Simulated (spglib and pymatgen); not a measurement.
TiNbB4: one structure

```
TiNbB4
1.0
    3.07106     0.00000     0.00000
   -1.53553     2.65962     0.00000
    0.00000     0.00000     6.56529
Ti Nb B
1 1 4
Direct
  0.00000   0.00000   0.50000
  0.00000   0.00000   0.00000
  0.33333   0.66667   0.74077
  0.66667   0.33333   0.25923
  0.66667   0.33333   0.74077
  0.33333   0.66667   0.25923
```

**Question.** Give the reciprocal lattice vectors (with 2π) and the volume of the Brillouin zone.

**Answer.** rows in 1/Å:
```
2.0459  1.1812  0.0000
0.0000  2.3624  0.0000
0.0000  0.0000  0.9570
```

Zone volume 4.626 Å⁻³.

**Question.** How many irreducible k-points remain of a Γ-centred 12×12×4 mesh, with time reversal?

**Answer.** 57 of 576.

Structure: Materials Project mp-1216692, relaxed with DFT. (spglib and pymatgen; tolerance 0.01 Å.)
